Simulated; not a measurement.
# Relaxing random alloy of the MnP-type NiSi-NiGe line, x = 0.625 (64 atoms)

Wanted: the relaxed structure of random alloy of the MnP-type NiSi-NiGe line, x = 0.625 (64 atoms) and its electronic structure.

Main program and level: unnamed code; Kohn-Sham DFT, PBE, PAW (set soft_2), plane waves.

## 1. Set-up

The cell holds 64 atoms: 32 Ni, 12 Si and 20 Ge. Cell: a = 10.668 Å, b = 6.838 Å, c = 11.535 Å, α = 90.0°, β = 90.0°, γ = 90.0°. It derives from SiNi (MnP-type NiSi-NiGe) and NiGe, repeated 2×2×2. MnP-type NiSi-NiGe: 64 atoms, 20 of 32 Si sites given to Ge at random, cell and internal coordinates interpolated linearly between the end members (Vegard's rule); not relaxed, displaced by a Gaussian of 0.02 Å. Lattice constants are starting values near those of PBE.

Before any run, some limits are plain. The host structure and its lattice constant were typed by rule, without a check against the phase diagram. The main run has no spin polarisation, so moments on Ni can't form in it, and no Hubbard term.

## 2. Single point at the start

The forces at the start show how far the geometry lies from a minimum of this functional.

input.yaml

```yaml
crystal:
  lattice:
    - [10.6675, 0.0, 0.0]
    - [0.0, 6.8375, 0.0]
    - [0.0, 0.0, 11.535]
  atoms:
    - { symbol: Ni, position: [0.00695, 0.12321, 0.09283] }
    - { symbol: Ni, position: [0.24409, 0.37753, 0.33976] }
    - { symbol: Ni, position: [0.49937, 0.37277, 0.4068] }
    - { symbol: Ni, position: [0.25343, 0.12928, 0.15268] }
    - { symbol: Si, position: [0.0889, 0.12388, 0.29527] }
    - { symbol: Ge, position: [0.15844, 0.3745, 0.04178] }
    - { symbol: Ge, position: [0.41058, 0.3767, 0.20479] }
    - { symbol: Ge, position: [0.34165, 0.12764, 0.45757] }
    - { symbol: Ni, position: [0.00559, 0.123, 0.59354] }
    - { symbol: Ni, position: [0.24435, 0.37422, 0.84467] }
    - { symbol: Ni, position: [0.4948, 0.37384, 0.90506] }
    - { symbol: Ni, position: [0.25232, 0.12304, 0.65623] }
    - { symbol: Ge, position: [0.08741, 0.12569, 0.79618] }
    - { symbol: Si, position: [0.16189, 0.37444, 0.54176] }
    - { symbol: Ge, position: [0.4091, 0.37995, 0.70679] }
    - { symbol: Ge, position: [0.33831, 0.12556, 0.96034] }
    - { symbol: Ni, position: [0.00413, 0.62681, 0.09427] }
    - { symbol: Ni, position: [0.24544, 0.87166, 0.34314] }
    - { symbol: Ni, position: [0.49571, 0.87672, 0.4077] }
    - { symbol: Ni, position: [0.25565, 0.62584, 0.15778] }
    - { symbol: Si, position: [0.08809, 0.62866, 0.29419] }
    - { symbol: Si, position: [0.15994, 0.87643, 0.04317] }
    - { symbol: Ge, position: [0.41262, 0.87945, 0.21049] }
    - { symbol: Ge, position: [0.33688, 0.62078, 0.45583] }
    - { symbol: Ni, position: [0.0042, 0.62756, 0.5943] }
    - { symbol: Ni, position: [0.24231, 0.8741, 0.84519] }
    - { symbol: Ni, position: [0.49653, 0.87723, 0.90586] }
    - { symbol: Ni, position: [0.25352, 0.62555, 0.65696] }
    - { symbol: Ge, position: [0.08987, 0.62535, 0.79214] }
    - { symbol: Ge, position: [0.16121, 0.87536, 0.54526] }
    - { symbol: Ge, position: [0.41275, 0.87554, 0.70605] }
    - { symbol: Si, position: [0.3383, 0.62624, 0.95683] }
    - { symbol: Ni, position: [0.50326, 0.12513, 0.09268] }
    - { symbol: Ni, position: [0.74741, 0.37369, 0.34587] }
    - { symbol: Ni, position: [0.99686, 0.37674, 0.40435] }
    - { symbol: Ni, position: [0.75422, 0.12717, 0.1546] }
    - { symbol: Si, position: [0.589, 0.1251, 0.29092] }
    - { symbol: Ge, position: [0.66109, 0.37748, 0.04181] }
    - { symbol: Ge, position: [0.91116, 0.37116, 0.20663] }
    - { symbol: Ge, position: [0.83647, 0.12828, 0.45741] }
    - { symbol: Ni, position: [0.50385, 0.12273, 0.59596] }
    - { symbol: Ni, position: [0.74979, 0.36957, 0.84589] }
    - { symbol: Ni, position: [0.99915, 0.37599, 0.90417] }
    - { symbol: Ni, position: [0.75552, 0.12447, 0.6552] }
    - { symbol: Ge, position: [0.58719, 0.12661, 0.79467] }
    - { symbol: Ge, position: [0.65933, 0.37652, 0.54132] }
    - { symbol: Si, position: [0.912, 0.37514, 0.70638] }
    - { symbol: Ge, position: [0.83931, 0.12754, 0.958] }
    - { symbol: Ni, position: [0.50489, 0.6254, 0.09388] }
    - { symbol: Ni, position: [0.74726, 0.87568, 0.34493] }
    - { symbol: Ni, position: [0.99552, 0.86788, 0.40805] }
    - { symbol: Ni, position: [0.758, 0.62629, 0.15608] }
    - { symbol: Ge, position: [0.58924, 0.62465, 0.29333] }
    - { symbol: Si, position: [0.6584, 0.87349, 0.04157] }
    - { symbol: Si, position: [0.91097, 0.87413, 0.20756] }
    - { symbol: Si, position: [0.83917, 0.62789, 0.45707] }
    - { symbol: Ni, position: [0.50801, 0.61945, 0.59263] }
    - { symbol: Ni, position: [0.74779, 0.8824, 0.84332] }
    - { symbol: Ni, position: [0.99618, 0.87434, 0.90856] }
    - { symbol: Ni, position: [0.75336, 0.62699, 0.6557] }
    - { symbol: Ge, position: [0.58711, 0.62592, 0.79417] }
    - { symbol: Si, position: [0.66292, 0.87468, 0.54223] }
    - { symbol: Si, position: [0.91156, 0.8757, 0.70719] }
    - { symbol: Ge, position: [0.83936, 0.62839, 0.95734] }
kpoints:
  mp_grid: { grid: [2, 3, 2] }
hamiltonian:
  xc: pbe
scf:
  occupations: { method: fermi_dirac, width: 0.1 }
output:
  forces: true
```

The run is started by

```bash
dft run input.yaml --threads 11 --pin off --max-ram 102400MiB --backend cuda --events-out ev --progress --plain --runs-dir out
```

Numbers of over 12 decimals in the logs are rounded to 6 here.

The program printed:

```text
Engine: dft, x86_64-unknown-linux-gnu
Pseudopotentials: kind: paw
Pseudopotential: Ni, paw, valence charge 18, recommended cutoff 420 eV (normal), Ni.paw
Pseudopotential: Si, paw, valence charge 4, recommended cutoff 420 eV (normal), Si.paw
Pseudopotential: Ge, paw, valence charge 14, recommended cutoff 420 eV (normal), Ge.paw
Functional definition: PBE
  parameter kappa = 0.804
  parameter beta = 0.066725
  exchange = pbe_x(kappa = kappa, mu = beta*pi^2/3)
  correlation = pbe_c(beta = beta)
device memory: the entry about to start is reckoned to put 30.6 GiB on a device that reports 78.6 GiB free
GPU FFT provider: cuFFT
GPU libraries: cuBLAS 13.8.2, cuFFT 12.4.0, cuSOLVER 12.3.4
Crystal: 64 atoms, lattice volume = 841.352 Å³
Basis set: ecut = 420 eV, 16467 PW (Γ), exchange–correlation on 144×96×160 points (8 copies of the dense FFT grid, shifted against one another)
Bands: 516, of which v1, the nominal top of the filled ones, is band 452 counted from 1 (451 counted from 0)
Symmetry: 1 space group operations
Space group: P1 (ITA 1), of the structure as read, at distance tolerance 9.4e-5 Å
k-points: 8 of 12 (time reversal used)
Non-local potential: Ni, projectors of the file, l = 0: 3, l = 1: 2, l = 2: 3, l = 3: 1
Non-local potential: Si, projectors of the file, l = 0: 2, l = 1: 2, l = 2: 2
Non-local potential: Ge, projectors of the file, l = 0: 2, l = 1: 2, l = 2: 3, l = 3: 1
PAW form: soft (Blöchl's): semilocal exchange-correlation on the pseudo side does not see the compensation charge
PAW one-centre angular grid: Ni, 590 points (default); XC on 64 Gauss nodes
PAW one-centre angular grid: Si, 110 points (default); XC on 64 Gauss nodes
PAW one-centre angular grid: Ge, 590 points (default); XC on 64 Gauss nodes
Initial density: superposition of atomic densities (neutral atoms: chi_scale 0, normalization atom), corrected by the library's trained network
Initial wavefunctions: pseudopotential atomic-orbital guess
GPU buffer pool allocated for 276480 grid points (all kernels)
GPU transforms: local potential and band sums: pruned to the plane-wave sphere, on 72×45×80
Functional: x = pbe(κ = 0.804, μ = 0.219515), c = pbe(β = 0.066725)
SCF iter   1: F=—  HF=-280423.457097 eV  |F-HF|=—  |Δ(HF+E_count)|=         —  Δρ=3.78e-3  dr2=5.95e-2  ethr=1.77e-3  ⟨swp⟩=5.2  Hψ=14348  notcnv=0  defer=65
preconditioner: auto → Kerker (q_TF=auto, 2.761 Å⁻¹)  [metal: Δε(μ)=0.035 eV  Ē_g=12.803 eV  σ=0.100 eV  W_gap=0.09  n_scr=292 (ndim 8)  ℏωp=32.6 eV  f_vac=0.000  D(μ)=15.22/eV (n_scr^D=74)]
SCF iter   2: F=—  HF=-280423.450857 eV  |F-HF|=—  |Δ(HF+E_count)|=   6.24e-3  Δρ=1.82e-3  dr2=2.08e-2  ethr=6.59e-6  ⟨swp⟩=2.0  Hψ=6978  notcnv=0  defer=74
SCF iter   3: F=—  HF=-280423.456196 eV  |F-HF|=—  |Δ(HF+E_count)|=   5.34e-3  Δρ=4.31e-4  dr2=3.78e-3  ethr=2.30e-6  ⟨swp⟩=2.2  Hψ=5396  notcnv=0  defer=74
SCF iter   4: F=—  HF=-280423.461259 eV  |F-HF|=—  |Δ(HF+E_count)|=   5.06e-3  Δρ=1.53e-4  dr2=6.81e-4  ethr=4.18e-7  ⟨swp⟩=2.5  Hψ=5673  notcnv=0  defer=74
SCF iter   5: F=—  HF=-280423.450118 eV  |F-HF|=—  |Δ(HF+E_count)|=   1.11e-2  Δρ=6.61e-5  dr2=1.16e-4  ethr=7.54e-8  ⟨swp⟩=2.1  Hψ=5170  notcnv=0  defer=74
SCF iter   6: F=—  HF=-280423.456855 eV  |F-HF|=—  |Δ(HF+E_count)|=   6.74e-3  Δρ=3.91e-5  dr2=2.54e-5  ethr=1.28e-8  ⟨swp⟩=2.0  Hψ=5288  notcnv=0  defer=74
SCF iter   7: F=—  HF=-280423.456844 eV  |F-HF|=—  |Δ(HF+E_count)|=   1.02e-5  Δρ=1.33e-5  dr2=2.32e-6  ethr=2.80e-9  ⟨swp⟩=1.5  Hψ=3978  notcnv=0  defer=74
SCF iter   8: F=—  HF=-280423.456844 eV  |F-HF|=—  |Δ(HF+E_count)|=   2.42e-7  Δρ=3.99e-6  dr2=3.73e-7  ethr=2.57e-10  ⟨swp⟩=2.0  Hψ=5715  notcnv=0  defer=74
SCF iter   9: F=-280423.456844 eV  HF=-280423.456844 eV  |F-HF|=5.46e-8  |Δ(HF+E_count)|=   1.68e-8  Δρ=2.11e-6  dr2=4.86e-8  ethr=1.11e-11  ⟨swp⟩=3.1  Hψ=11415  notcnv=0
SCF 1 converged in 9 iterations: F = -280423.456844 eV  dr2 = 4.86e-8
  greatest PAW one-centre occupation: 1.001 electrons in one spin orbital (limit 2), on the Ni atom at site 56 (counted from 0), in its partial waves of l = 1
SCF converged after 9 iterations
Free energy (F): -280423.456844 eV
Harris-Foulkes:  -280423.456844 eV  (|F-HF|=5.46e-8)
Internal energy: -280422.917318 eV  (E = F + TS)
E sigma→0 (E₀):  -280423.187081 eV
Entropy (-TS):   -0.539526 eV (-8.430 meV/atom)
Fermi energy:    14.873467 eV
--- Per-component energies (eV) ---
  E_band       = -12050.584281
  E_kinetic    = 11850.590212
  E_local      = -178032.823438  (includes V_loc(G=0)·N_el)
  E_nonlocal   = 29048.805253
  E_hartree    = 76851.862737
  E_xc         = -4925.999552
  E_vxc        = -5406.692276  (∫ρ·V_xc dr)
  E_paw        = -98763.201931  (= ΣΔE_a)
  E_vpaw       = -23214.167120  (= ΣTr[D̂ρ^β])
  E_aug_tail   = 0.023328  (compensation charges beyond the density's cutoff)
  E_ewald      = -116452.173927
  E_smearing   = -0.539526  (= −TS)
  E_closure    = -0.000000  (closes the sum)
  Σ components = -280423.456844   (vs F -280423.456844, Δ=0.00e0)
--- Forces (eV/Å), atoms counted from 1 ---
  atom   1  Ni    -0.09696655    -0.61920032     0.42734328
  atom   2  Ni    -0.55650245    -0.23404216     0.21429906
  atom   3  Ni    -0.17535310    -0.27756599    -0.34940721
  atom   4  Ni    -0.59090818    -0.55678305     0.80533408
  atom   5  Si     0.39082173    -0.22280848    -0.33956292
  atom   6  Ge    -0.09552650     0.51727447     0.17099907
  atom   7  Ge    -0.26855428    -0.20476265     0.26166901
  atom   8  Ge     0.02299685     0.05731159    -0.13088228
  atom   9  Ni    -0.35702287     0.39764174     0.17753454
  atom  10  Ni     0.41966410     0.34861461    -0.03107198
  atom  11  Ni    -0.27554331     0.41335373     0.53123753
  atom  12  Ni    -0.06670019     0.51378120     0.06727277
  atom  13  Ge     0.37390672    -0.17948486    -0.54328543
  atom  14  Si    -0.59478002    -0.01707769    -0.02923933
[...]
atom  63  Si    -0.54871460     0.00366326     0.08927317
  atom  64  Ge     0.31224042     0.06142746    -0.11358797
  max |Σ_I F_I| component: 2.07e-5 eV/Å
```

The job ended after 4.8 s (1 × NVIDIA H100 80GB HBM3 with 11 threads of AMD EPYC 7R13 (Zen 3), shared host; peak memory 1.4 GiB; 9.5 s of CPU time).

That memory is the host's; the program planned up to 30.6 GiB on the GPU.

Numbers from this run:

- free energy: -280423.4568 eV
- free energy per atom: -4381.6165 eV/atom
- SCF cycles: 9
- r.m.s. force component: 0.3546 eV/Å
- longest force: 1.144 eV/Å
- Fermi energy: 14.87 eV

The r.m.s. force component of 0.35 eV/Å sets the starting point.

Length of the force by element:

```tsv
element	coordination	atoms	mean length of the force (eV/Å)	spread	least	most
Ge	all	20	0.564	0.224	0.133	0.910
Ni	all	32	0.632	0.208	0.121	1.14
Si	all	12	0.452	0.115	0.221	0.596
```

## 3. Cell and atoms relaxed

The cell is relaxed with the atoms, since the starting lattice needn't suit this functional.

Changes to input.yaml since step 2:

```diff
@@ -15 +15,5 @@
   forces: true
+relax:
+  f_tol: 0.04
+  max_steps: 150
+  cell: {}
```

The program printed:

```text
[...]
GPU FFT provider: cuFFT
GPU libraries: cuBLAS 13.8.2, cuFFT 12.4.0, cuSOLVER 12.3.4
Crystal: 64 atoms, lattice volume = 841.352 Å³
Basis set: ecut = 420 eV, 16467 PW (Γ), exchange–correlation on 144×96×160 points (8 copies of the dense FFT grid, shifted against one another)
Bands: 543, of which v1, the nominal top of the filled ones, is band 452 counted from 1 (451 counted from 0)
Symmetry: 1 space group operations
[...]
k-points: 8 of 12 (time reversal used)
[...]
GPU buffer pool allocated for 276480 grid points (all kernels)
[...]
SCF iter   1: F=—  HF=-280423.456197 eV  |F-HF|=—  |Δ(HF+E_count)|=         —  Δρ=3.77e-3  dr2=5.93e-2  ethr=1.77e-3  ⟨swp⟩=5.0  Hψ=14834  notcnv=0  defer=129
[...]
SCF iter   9: F=-280423.456844 eV  HF=-280423.456844 eV  |F-HF|=1.20e-7  |Δ(HF+E_count)|=   3.81e-8  Δρ=2.04e-6  dr2=9.73e-8  ethr=1.11e-11  ⟨swp⟩=4.0  Hψ=12672  notcnv=0
SCF 1 converged in 9 iterations: F = -280423.456844 eV  dr2 = 9.73e-8
[...]
relax step   1: F+E_penalty+E_count = -280423.45684401 eV  Δ(F+E_penalty+E_count) = +0.000e0 eV  max|allowed force component| = 8.915e-1 eV/Å  Δτ_max = 0.0000 Å  P = -0.104 GPa  Ω = 841.352 Å³  (9 SCF iters, dr2 threshold 1.00e-7 eV, accepted)
[...]
relax step   2: F+E_penalty+E_count = -280424.28074183 eV  Δ(F+E_penalty+E_count) = -8.239e-1 eV  max|allowed force component| = 5.692e-1 eV/Å  Δτ_max = 0.0605 Å  P = -0.355 GPa  Ω = 842.803 Å³  energy of the carried Pulay correction = -4.608e-4 eV  (8 SCF iters, dr2 threshold 6.40e-6 eV, accepted)
[...]
relax step   3: F+E_penalty+E_count = -280424.59823799 eV  Δ(F+E_penalty+E_count) = -3.175e-1 eV  max|allowed force component| = 4.629e-1 eV/Å  Δτ_max = 0.2000 Å  P = +0.451 GPa  Ω = 840.363 Å³  energy of the carried Pulay correction = +3.146e-4 eV  (9 SCF iters, dr2 threshold 6.40e-6 eV, accepted)
[...]
relax step   4: F+E_penalty+E_count = -280424.72256190 eV  Δ(F+E_penalty+E_count) = -1.243e-1 eV  max|allowed force component| = 7.667e-2 eV/Å  Δτ_max = 0.1198 Å  P = -0.288 GPa  Ω = 844.379 Å³  energy of the carried Pulay correction = -9.608e-4 eV  (8 SCF iters, dr2 threshold 6.40e-6 eV, accepted)
[...]
relax step   5: F+E_penalty+E_count = -280424.73832302 eV  Δ(F+E_penalty+E_count) = -1.576e-2 eV  max|allowed force component| = 9.128e-3 eV/Å  Δτ_max = 0.0199 Å  P = +0.009 GPa  Ω = 842.502 Å³  energy of the carried Pulay correction = -3.654e-4 eV  (8 SCF iters, dr2 threshold 3.86e-7 eV, accepted)
[...]
relax step   6: F+E_penalty+E_count = -280424.73863514 eV  Δ(F+E_penalty+E_count) = -3.121e-4 eV  max|allowed force component| = 9.105e-3 eV/Å  Δτ_max = 0.0000 Å  P = +0.011 GPa  Ω = 842.502 Å³  stress off target by 2.23e-2 GPa  SCF on the basis re-selected at this cell (its energy is not comparable with the rows above)  (6 SCF iters)
basis re-selected at this cell: Δ(F+E_penalty+E_count) = -3.121e-4 eV, ΔP = +0.002 GPa vs the last step (what re-selecting the basis moved, of the pressure what is left beyond the Pulay correction that the steps carried, after the strain that the cell walked since its last selection, [...]
SCF converged after 6 iterations
Free energy (F): -280424.738635 eV
[...]
Internal energy: -280424.239408 eV  (E = F + TS)
E sigma→0 (E₀):  -280424.489021 eV
Entropy (-TS):   -0.499228 eV (-7.800 meV/atom)
Fermi energy:    14.902294 eV
[...]
--- Forces (eV/Å), atoms counted from 1 ---
  atom   1  Ni    -0.00069221    -0.00263670     0.00035674
  atom   2  Ni    -0.00071390     0.00111055    -0.00193320
  atom   3  Ni    -0.00074278    -0.00220490    -0.00220663
  atom   4  Ni    -0.00038127     0.00341799     0.00033560
  atom   5  Si    -0.00381432     0.00058772    -0.00485202
  atom   6  Ge    -0.00035510     0.00221415    -0.00128688
  atom   7  Ge    -0.00092612    -0.00412626     0.00089612
  atom   8  Ge    -0.00050931    -0.00088382     0.00025855
  atom   9  Ni    -0.00202187     0.00360058     0.00299934
  atom  10  Ni     0.00352781     0.00051195     0.00242922
  atom  11  Ni    -0.00116511     0.00349180     0.00092301
  atom  12  Ni     0.00178583     0.00226417     0.00506096
  atom  13  Ge     0.00146025     0.00380612    -0.00157344
  atom  14  Si     0.00742504     0.00015367     0.00169882
[...]
atom  63  Si    -0.00033950     0.00376848    -0.00065658
  atom  64  Ge    -0.00583416    -0.00208760    -0.00092750
  max |Σ_I F_I| component: 3.44e-6 eV/Å
--- Stress (GPa, compression-positive) ---
       -0.002868      -0.006230       0.004355
       -0.006230       0.015749      -0.001694
        0.004355      -0.001694       0.020006
  P = ⅓ Tr σ = 0.0110 GPa (0.110 kbar)
--- Band table (eV; the first three rows and the last of 8) ---
[...]
--- Relaxed structure (5 steps of the walk, 5 accepted, 1 SCFs on fresh bases) ---
  F+E_penalty+E_count = -280424.73863514 eV   max|allowed force component| = 9.105e-3 eV/Å   (the final SCF, on the basis selected at the relaxed cell)
  cell:  # Å, volume = 842.5020 Å³
    - [10.759799, 0.00179869, -0.00122036]
    - [0.0011529, 6.727930, -0.00164655]
    - [-0.0013196, -0.00277776, 11.638188]
  atoms:
    - { symbol: Ni, position: [0.0041582, 0.108417, 0.099465] }
    - { symbol: Ni, position: [0.236975, 0.375326, 0.342626] }
    - { symbol: Ni, position: [0.500835, 0.364490, 0.403089] }
    - { symbol: Ni, position: [0.244465, 0.118701, 0.157672] }
[...]
- { symbol: Ge, position: [0.844237, 0.629107, 0.959777] }
```

Wall time 14 s (1 × NVIDIA H100 80GB HBM3 with 11 threads); peak memory 1.5 GiB; 57 s of CPU time.

That memory is the host's; the program planned up to 31.1 GiB on the GPU.

The program notes that the band table was not solved further than the SCF left it.

The steps of the relaxation:

```tsv
step	energy less that of the first step (eV)	largest force component (eV/Å)	pressure (GPa)	volume (Å³)
1	0.0000	0.8915	-0.10	841.35
2	-0.8239	0.5692	-0.35	842.80
3	-1.1414	0.4629	0.45	840.36
4	-1.2657	0.0767	-0.29	844.38
5	-1.2815	0.0091	0.01	842.50
6*	-1.2818	0.0091	0.01	842.50
```

Relaxation steps marked * repeat the geometry before them on a plane-wave basis chosen anew for their cell, so energy and pressure can jump there.

```tsv
cell as run	before	after	change
a (Å)	10.668	10.760	+0.9 %
b (Å)	6.838	6.728	-1.6 %
c (Å)	11.535	11.638	+0.9 %
α (°)	90.00	90.03	+0.0 %
β (°)	90.00	90.01	+0.0 %
γ (°)	90.00	89.98	-0.0 %
volume (Å³/atom)	13.15	13.16	+0.1 %
```

The atoms that moved most (Å, as changes of fractional coordinates times the final cell):

```tsv
atom	dx	dy	dz	length
Ni36	-0.023	-0.130	0.041	0.138
Ni4	-0.096	-0.071	0.058	0.133
Ni1	-0.030	-0.100	0.077	0.129
Ge31	-0.120	-0.004	0.029	0.123
Ni57	0.000	0.118	-0.019	0.120
Ge61	0.105	0.007	-0.057	0.120
Ni52	-0.041	0.109	-0.010	0.117
Ni12	-0.029	0.100	-0.048	0.115
```

The relaxation changed the energy by -20.0 meV/atom, and atoms moved by 0.082 Å r.m.s., 0.14 Å at most.

## 4. Distances and neighbours after relaxation

Density 7.23 g/cm³, 13.16 Å³ an atom.

Pair distribution functions g(r), in bins of 0.2 Å:

```tsv
r (Å)	total	Ni-Ni	Ni-Ge	Ni-Si	Ge-Ge	Ge-Si	Si-Si
2.20	0.28	0.00	0.00	1.52	0.00	0.00	0.00
2.40	4.71	0.00	9.21	9.75	0.00	0.00	0.00
2.60	0.57	0.55	1.39	0.00	0.00	0.00	0.00
2.80	1.79	4.50	0.00	0.00	2.54	2.89	2.51
3.00	0.10	0.38	0.00	0.00	0.00	0.00	0.00
3.20	0.33	0.76	0.00	0.00	0.78	0.53	0.00
3.40	1.89	0.84	0.00	0.00	6.57	6.64	7.28
3.60	0.35	0.26	0.63	0.39	0.00	0.11	0.00
3.80	0.44	0.13	0.22	0.43	0.79	1.22	0.93
4.00	1.31	1.19	1.64	2.15	0.43	0.45	0.00
4.20	1.94	2.91	2.58	2.16	0.00	0.00	0.00
4.40	0.95	3.71	0.05	0.00	0.00	0.00	0.00
4.60	0.42	0.10	0.48	0.49	0.00	0.83	1.50
4.80	1.21	0.00	1.34	1.23	2.68	2.19	1.04
5.00	0.87	0.00	1.68	1.83	0.00	0.00	0.00
5.20	0.68	0.16	1.44	0.90	0.00	0.10	0.17
5.40	0.97	0.83	0.84	1.29	1.09	0.95	1.10
5.60	1.05	0.44	1.40	1.24	1.04	1.00	1.34
5.80	1.67	1.26	0.59	0.74	4.30	3.99	4.00
6.00	0.54	0.80	0.54	0.51	0.27	0.39	0.00
6.20	0.76	1.34	0.28	0.34	0.88	1.25	1.21
6.40	1.19	2.21	0.76	0.89	0.92	1.04	0.57
6.60	1.30	1.81	1.56	1.53	0.19	0.41	0.31
6.80	1.63	1.81	1.79	1.53	1.87	0.73	1.84
7.00	0.46	0.38	0.33	0.57	0.45	0.72	0.77
7.20	0.86	0.59	1.21	1.03	0.70	0.40	0.71
7.40	0.88	0.29	1.03	1.15	1.03	1.09	1.02
7.60	0.86	0.37	1.06	0.97	0.94	1.07	1.15
```

(Part 1 of 3 ends here.)

[Logs are printed without paths, hosts, clocks, repeated set-up lines and the standing remarks that a program may print on its own settings, such as how far it seeks lower states.]

[Hosts, paths, dates, database ids (printed as entryN), source tags and the programs' standing remarks are cut or masked in the printed files.]
